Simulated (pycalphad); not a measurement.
**Effect of Ta content in Al-Ta**

Computed with pycalphad from the COST 507 light-alloy database (1999), at 1 atm. The data set is of 1999 and partly superseded. Phase fractions are per mole of atoms.

```tsv
alloy	liquidus (K)	first solid	solidus (K)	phases at 550 K
Al-0.8Ta (at.%)	1412	AL3M_D022	934	fcc 0.97, AL3M_D022 0.03
Al-1.6Ta (at.%)	1517	AL3M_D022	934	fcc 0.94, AL3M_D022 0.06
Al-3.2Ta (at.%)	1627	AL3M_D022	934	fcc 0.87, AL3M_D022 0.13
Al-4.8Ta (at.%)	1691	AL3M_D022	934	fcc 0.81, AL3M_D022 0.19
Al-9.6Ta (at.%)	1795	AL3M_D022	934	fcc 0.62, AL3M_D022 0.38
Al-12.8Ta (at.%)	1836	AL3M_D022	934	AL3M_D022 0.51, fcc 0.49
```

Database names, with the compositions (at.%) that they take in these runs: AL3M_D022: Al 75 Ta 25.
